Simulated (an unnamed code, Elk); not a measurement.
# Dielectric function and optical constants of InF (model structure), part 2 of 3

Aim: the dielectric function of InF (model structure), and the optical constants that follow from it. The structure is a model built here, which may or may not match a known phase. It was built so: All Cl replaced by F in the Cmc2_1 structure of InCl. The cell is first relaxed with the unnamed code.

Elk 11.2.3 (patched build); DFT, PBE, all-electron APW+lo, Dirac cores, scalar-relativistic bands, independent-particle optical response without local fields.

So far: Starting point; Relaxation.

### 3. Ground state

First the ground state: is it a metal or has it a gap?

This step: DFT, PBE, all-electron APW+lo, Dirac cores, scalar-relativistic bands, ground state (Elk 11.2.3 (patched build)).

Input file elk.in:

```
tasks
  0
  120

xctype
  20

nempty
  14

lorbcnd
  .true.

rgkmax
  7.0

swidth
  0.0018375

maxscl
  100

epsengy
  1e-05

sppath
  './'

avec
  3.453947621783 -12.543909110093 0.000000000000
  3.453947621783 12.543909110093 0.000000000000
  0.000000000000 0.000000000000 7.932081551353

atoms
  2
  'In.in'
  2
  0.633111293700 0.366888706300 0.667972253600   0.000 0.000 0.000
  0.366888706300 0.633111293700 0.167972253600   0.000 0.000 0.000
  'F.in'
  2
  0.800108268100 0.199891731900 0.848027746400   0.000 0.000 0.000
  0.199891731900 0.800108268100 0.348027746400   0.000 0.000 0.000

ngridk
  9 9 8
```

Command:

```console
$ OMP_NUM_THREADS=4 elk
```

Numbers of over 12 decimals in the logs are rounded to 6 here.

Log:

```text
┌─────────────────────────┐
│ Elk code version 11.2.3 │
└─────────────────────────┘

All units are atomic (Hartree, Bohr, etc.)

┌─────────────────────────────────────────────────┐
│ Ground-state run starting from atomic densities │
└─────────────────────────────────────────────────┘

Lattice vectors :
   3.453947622      -12.54390911       0.000000000
   3.453947622       12.54390911       0.000000000
   0.000000000       0.000000000       7.932081551

Reciprocal lattice vectors :
  0.9095658063     -0.2504476576       0.000000000
  0.9095658063      0.2504476576      -0.000000000
  -0.000000000       0.000000000      0.7921231352

Unit cell volume      :    687.3308105
Brillouin zone volume :   0.3608891230

Muffin-tin inner radius fraction :   0.1000000000E-01

Nuclei treated as point charges

Species : 1 (In)
 parameters loaded from : In.in
 name : indium
 nuclear charge    :   -49.00000000
 electronic charge :    49.00000000
 atomic mass :    209300.4102
 muffin-tin radius :    2.473581820
 number of radial points in muffin-tin :   1193
 inner part over the whole radius :   0.9952519934E-02
 number on inner part of muffin-tin    :    849
 approximate nuclear radius :   0.8768807633E-04
 number of mesh points to nuclear radius :    428
 atomic positions (lattice), magnetic fields (Cartesian) :
  1 :   0.00000000  0.00000000  0.00000000    0.00000000  0.00000000  0.00000000
  2 :   0.73377741  0.26622259  0.50000000    0.00000000  0.00000000  0.00000000

Species : 2 (F)
 parameters loaded from : F.in
 name : fluorine
 nuclear charge    :   -9.000000000
 electronic charge :    9.000000000
 atomic mass :    34631.97045
 muffin-tin radius :    1.902755247
 number of radial points in muffin-tin :    593
 inner part over the whole radius :   0.9853009493E-02
 number on inner part of muffin-tin    :    409
 approximate nuclear radius :   0.5278478738E-04
 number of mesh points to nuclear radius :    175
 atomic positions (lattice), magnetic fields (Cartesian) :
  1 :   0.16699697  0.83300303  0.18005549    0.00000000  0.00000000  0.00000000
  2 :   0.56678044  0.43321956  0.68005549    0.00000000  0.00000000  0.00000000

Total number of atoms per unit cell :    4
Total muffin-tin volume :    184.5058011
 ratio of muffin-tin to unit cell volume :   0.2684381353

Spin treatment :
 spin-unpolarised

Number of Bravais lattice symmetries :    8
Number of crystal symmetries         :    4
Crystal has no inversion symmetry
Complex Hermitian eigensolver will be used

k-point grid :      9     9     8
k-point offset :    0.000000000       0.000000000       0.000000000
k-point set is reduced with full crystal symmetry group
Total number of k-points :      200

Muffin-tin radius times maximum |G+k| :    7.000000000
 using average radius
Maximum |G+k| for APW functions       :    3.199022330
Maximum (1/2)|G+k|²                   :    5.116871933
Maximum |G| for potential and density :    12.00000000
Constant for pseudocharge density :    7
 order of it for each species :   14  14
 order of it for pair densities of each species (exact exchange by exxq0 0: 14) :   13   6
Radial integration step length :    1

G-vector grid sizes :     50    50    32
Number of G-vectors :    20021

Maximum angular momentum used for
 APW functions            :    8
 outer part of muffin-tin :    6
 inner part of muffin-tin :    2

Total nuclear charge    :   -116.0000000
Total core charge       :    64.00000000
Total valence charge    :    52.00000000
Total excess charge     :    0.000000000
Total electronic charge :    116.0000000

Effective Wigner radius, rₛ :    1.122551836

Number of empty states         :     56
Total number of valence states :     83
Total number of core states    :     64

Conduction state local-orbitals added automatically
Third-order local-orbitals added for an l without core states : F
Total number of local-orbitals :    246

Exchange-correlation functional :     20     0     0
 Perdew-Burke-Ernzerhof, Phys. Rev. Lett. 77, 3865 (1996)
 gradient requirement :    1
 generalised gradient approximation (GGA)

Smearing type :    3
 Fermi-Dirac
Smearing width :   0.1837500000E-02
Effective electronic temperature (K) :    580.2366081

Mixing type :    3
 Broyden mixing, J. Phys. A: Math. Gen. 17, L317 (1984)

Kohn-Sham potential initialised from atomic data

┌──────────────────────────────┐
│ Self-consistent loop started │
└──────────────────────────────┘

┌─────────────────┐
│ Loop number : 1 │
└─────────────────┘

Energies :
 Fermi                       :    -0.64648782231025E-02
 sum of occupied eigenvalues :     -7206.5331996052
 electron kinetic            :      12564.367595929
 core electron kinetic       :      12090.537417202
 Coulomb                     :     -24189.799855422
 Coulomb potential           :     -19316.936757688
 nuclear-nuclear             :     -1060.4673758668
 electron-nuclear            :     -26961.207130110
 Hartree                     :      3831.8746505547
 Madelung                    :     -14531.331476578
 xc potential                :     -453.96403784638
 exchange                    :     -335.43718110418
 correlation                 :     -5.846265
 electron entropic           :    -0.39666019125558E-09
 total energy                :     -11966.715705797

Density of states at Fermi energy :   0.6704345430E-05
 (states/Hartree/unit cell)

Estimated indirect band gap :   0.5693993318E-01
 from k-point 64 to k-point 125
Estimated direct band gap   :   0.6199407078E-01
 at k-point 14

Charges :
 core                        :    64.00000000
 valence                     :    52.00000000
 interstitial                :    4.106296069
 muffin-tins (core leakage)
  species : 1 (In)
   atom 1                    :    46.83785100     (  0.2649809464E-03)
   atom 2                    :    46.83785100     (  0.2649809464E-03)
  species : 2 (F)
   atom 1                    :    9.109000964     ( -0.2914067352E-06)
   atom 2                    :    9.109000964     ( -0.2914067352E-06)
 total in muffin-tins        :    111.8937039
 total calculated charge     :    115.9984476
 total charge                :    116.0000000
 error                       :   0.1552383124E-02

┌─────────────────┐
│ Loop number : 2 │
└─────────────────┘

Energies :
 Fermi                       :    -0.56968492589385E-02
 sum of occupied eigenvalues :     -7206.4496928345
 electron kinetic            :      12564.136901679
 core electron kinetic       :      12090.431138083
 Coulomb                     :     -24189.736745977
 Coulomb potential           :     -19316.920382174
 nuclear-nuclear             :     -1060.4673758668
 electron-nuclear            :     -26961.094461571
 Hartree                     :      3831.8250914602
 Madelung                    :     -14531.276554890
 xc potential                :     -453.66621233919
 exchange                    :     -335.42379777588
 correlation                 :     -5.846171
 electron entropic           :    -0.39429715367903E-09
 total energy                :     -11966.869812909

Density of states at Fermi energy :   0.6655612970E-05
 (states/Hartree/unit cell)

Estimated indirect band gap :   0.5703837007E-01
 from k-point 64 to k-point 125
Estimated direct band gap   :   0.6178910141E-01
 at k-point 14

Charges :
 core                        :    64.00000000
 valence                     :    52.00000000
 interstitial                :    4.116382151
 muffin-tins (core leakage)
  species : 1 (In)
   atom 1                    :    46.83991665     (  0.2648796761E-03)
   atom 2                    :    46.83991665     (  0.2648796761E-03)
  species : 2 (F)
   atom 1                    :    9.101892278     ( -0.2914064616E-06)
   atom 2                    :    9.101892278     ( -0.2914064616E-06)
 total in muffin-tins        :    111.8836178
 total calculated charge     :    115.9984479
 total charge                :    116.0000000
 error                       :   0.1552058928E-02

RMS change in Kohn-Sham potential (target) :   0.8409275322     (  0.1000000000E-05)
Absolute change in total energy (target)   :   0.1541071113     (  0.1000000000E-04)

[... 14 loops left out ...]

┌──────────────────┐
│ Loop number : 17 │
└──────────────────┘

Energies :
 Fermi                       :     0.72235787639986E-01
 sum of occupied eigenvalues :     -7198.1595682280
 electron kinetic            :      12561.299562344
 core electron kinetic       :      12089.874977236
 Coulomb                     :     -24186.885801575
 Coulomb potential           :     -19315.152171128
 nuclear-nuclear             :     -1060.4673758668
 electron-nuclear            :     -26956.967866204
 Hartree                     :      3830.5494404958
 Madelung                    :     -14529.309716011
 xc potential                :     -444.30695944369
 exchange                    :     -334.93926804010
 correlation                 :     -5.843644
 electron entropic           :    -0.31544973662580E-09
 total energy                :     -11966.369151007

Density of states at Fermi energy :   0.5224171896E-05
 (states/Hartree/unit cell)

Estimated indirect band gap :   0.5759659202E-01
 from k-point 14 to k-point 14
Estimated direct band gap   :   0.5759659202E-01
 at k-point 14

Charges :
 core                        :    64.00000000
 valence                     :    52.00000000
 interstitial                :    4.455000326
 muffin-tins (core leakage)
  species : 1 (In)
   atom 1                    :    46.95439013     (  0.2607206027E-03)
   atom 2                    :    46.95439013     (  0.2607206027E-03)
  species : 2 (F)
   atom 1                    :    8.818109706     ( -0.2914019266E-06)
   atom 2                    :    8.818109706     ( -0.2914019266E-06)
 total in muffin-tins        :    111.5449997
 total calculated charge     :    115.9984737
 total charge                :    116.0000000
 error                       :   0.1526340149E-02

RMS change in Kohn-Sham potential (target) :   0.2913449883E-07 (  0.1000000000E-05)
Absolute change in total energy (target)   :   0.8123010048E-05 (  0.1000000000E-04)

Convergence targets achieved

┌──────────────────┐
│ Loop number : 18 │
└──────────────────┘

Energies :
 Fermi                       :     0.72235773464869E-01
 sum of occupied eigenvalues :     -7198.1595697532
 electron kinetic            :      12561.299561311
 core electron kinetic       :      12089.874976565
 Coulomb                     :     -24186.885801509
 Coulomb potential           :     -19315.152170976
 nuclear-nuclear             :     -1060.4673758668
 electron-nuclear            :     -26956.967866222
 Hartree                     :      3830.5494405798
 Madelung                    :     -14529.309716021
 xc potential                :     -444.30696008818
 exchange                    :     -334.93926805876
 correlation                 :     -5.843644
 electron entropic           :    -0.31545023174395E-09
 total energy                :     -11966.369151994

Density of states at Fermi energy :   0.5224180584E-05
 (states/Hartree/unit cell)

Estimated indirect band gap :   0.5759658622E-01
 from k-point 14 to k-point 14
Estimated direct band gap   :   0.5759658622E-01
 at k-point 14

Charges :
 core                        :    64.00000000
 valence                     :    52.00000000
 interstitial                :    4.455000308
 muffin-tins (core leakage)
  species : 1 (In)
   atom 1                    :    46.95439013     (  0.2607206038E-03)
   atom 2                    :    46.95439013     (  0.2607206038E-03)
  species : 2 (F)
   atom 1                    :    8.818109713     ( -0.2914018822E-06)
   atom 2                    :    8.818109713     ( -0.2914018822E-06)
 total in muffin-tins        :    111.5449997
 total calculated charge     :    115.9984737
 total charge                :    116.0000000
 error                       :   0.1526340165E-02

┌──────────────────────────────┐
│ Self-consistent loop stopped │
└──────────────────────────────┘

Warning : core states of species 1 leak from the muffin-tin :   0.2607206038E-03

Wrote STATE.OUT
```

Numbers from this step:

* total energy: -11966 Ha
* Fermi energy: 1.966 eV
* DOS at the Fermi level: 1.92e-7 states/eV/cell
* gap on the k-mesh: 1.567 eV
* direct gap on the mesh: 1.567 eV

There is a gap, 1.57 eV on this mesh (points off the mesh can give less), so no carriers' term is needed.

### 4. Independent particles

With the density converged, the vertical transitions are summed over the zone.

This step: DFT, PBE, all-electron APW+lo, Dirac cores, scalar-relativistic bands, independent-particle optical response without local fields (Elk 11.2.3 (patched build)).

elk.in, as its differences from that of step 3:

```diff
@@ -1,4 +1,8 @@
 tasks
-  0
-  120
+  121
+
+optcomp
+  1 1
+  2 2
+  3 3
 
@@ -17,9 +21,7 @@
 swidth
-  0.0018375
+  0.0055124
 
-maxscl
-  100
-
-epsengy
-  1e-05
+wplot
+  400 100 0
+  0.0 0.80849
```

Command:

```console
$ OMP_NUM_THREADS=4 elk
```

Log:

```text
┌─────────────────────────────────┐
│ Elk code version 11.2.3 started │
└─────────────────────────────────┘

Info(readinput): the functional depends on the density's gradient
 muffin-tin radial points multiplied by    2.00000
 (not where nrmtscf is given)

┌────────────────────┐
│ Current task : 121 │
└────────────────────┘
Info(checkmt): changed muffin-tin radius of species 1 (In) from   2.6000 to   2.4736
Info(checkmt): changed muffin-tin radius of species 2 (F) from   2.0000 to   1.9028

Info(findsymcrys): atomic basis shift (lattice) :
  0.3668887063      0.6331112937      0.3320277464
See GEOMETRY.OUT for new atomic positions

Info(dielectric):
 dielectric tensor written to EPSILON_ij.OUT
 optical conductivity written to SIGMA_ij.OUT
 for components
  i = 1, j = 1
  i = 2, j = 2
  i = 3, j = 3

┌──────────────────┐
│ Elk code stopped │
└──────────────────┘
```

Read-outs, printed or worked out from the files:

| Property | Result |
| --- | --- |
| electronic dielectric constant ε∞, mean over x, y and z (by symmetry where fewer were run) | 5.100 |
| main peak of Im epsilon, first axis | 3.287 eV |
| centre of weight of the strongest loss peak in the window | 11.35 eV |

Values under the direct gap are tails of Lorentzian lines. The Im ε by photon energy; read off at these points:

| photon energy (eV) | E ∥ x | E ∥ y | E ∥ z |
| --- | --- | --- | --- |
| 0.00 | 0 | 0 | 0 |
| 0.50 | 0.0507 | 0.0433 | 0.0333 |
| 1.00 | 0.119 | 0.111 | 0.0756 |
| 1.50 | 0.256 | 0.425 | 0.150 |
| 2.00 | 0.755 | 0.857 | 0.331 |
| 2.50 | 1.67 | 1.03 | 0.634 |
| 3.00 | 8.67 | 3.27 | 3.14 |
| 3.30 | 14.1 | 7.26 | 8.53 |
| 3.50 | 13.4 | 8.55 | 9.92 |
| 3.63 | 11.3 | 9.05 | 10.6 |
| 3.69 | 9.50 | 9.05 | 10.2 |
| 4.00 | 3.92 | 7.62 | 8.18 |
| 4.50 | 3.40 | 4.76 | 4.38 |
| 4.79 | 4.60 | 4.58 | 3.12 |
| 5.00 | 3.09 | 3.87 | 2.67 |
| 5.50 | 1.22 | 2.59 | 2.35 |
| 6.00 | 1.51 | 2.15 | 1.90 |
| 6.50 | 2.29 | 2.20 | 1.57 |
| 7.00 | 1.91 | 2.26 | 1.74 |
| 7.50 | 1.50 | 1.84 | 1.59 |
| 8.00 | 1.44 | 1.87 | 1.48 |
| 8.50 | 1.85 | 1.38 | 1.45 |
| 9.00 | 1.50 | 1.18 | 1.18 |
| 9.50 | 1.53 | 0.901 | 0.953 |
| 10.00 | 1.12 | 0.860 | 0.773 |
| 10.50 | 0.972 | 0.804 | 0.772 |
| 11.00 | 0.921 | 0.844 | 0.825 |
| 11.50 | 0.572 | 0.774 | 0.699 |
| 12.00 | 0.458 | 0.612 | 0.575 |
| 12.50 | 0.389 | 0.424 | 0.422 |
| 13.00 | 0.332 | 0.367 | 0.368 |
| 13.50 | 0.392 | 0.393 | 0.375 |
| 14.00 | 0.443 | 0.415 | 0.370 |
| 14.50 | 0.428 | 0.433 | 0.430 |
| 15.00 | 0.479 | 0.499 | 0.509 |
| 15.50 | 0.520 | 0.530 | 0.666 |
| 16.00 | 0.665 | 0.636 | 0.754 |
| 16.50 | 0.705 | 0.647 | 0.842 |
| 17.00 | 0.589 | 0.581 | 0.759 |
| 17.50 | 0.614 | 0.569 | 0.663 |
| 18.00 | 0.529 | 0.539 | 0.635 |
| 18.50 | 0.517 | 0.523 | 0.603 |
| 19.00 | 0.554 | 0.524 | 0.622 |
| 19.50 | 0.537 | 0.552 | 0.676 |
| 20.00 | 0.518 | 0.549 | 0.647 |
| 20.50 | 0.476 | 0.550 | 0.572 |
| 21.00 | 0.378 | 0.431 | 0.399 |
| 21.50 | 0.346 | 0.415 | 0.373 |

(Part 2 of 3 ends here.)

[Machine, clock and banner lines and Python warnings are left out of the logs.]

[Logs are printed without paths, hosts, clocks, repeated set-up lines and the standing remarks that a program may print on its own settings, such as how far it seeks lower states.]

[Hosts, paths, dates, database ids (printed as entryN), source tags and the programs' standing remarks are cut or masked in the printed files.]
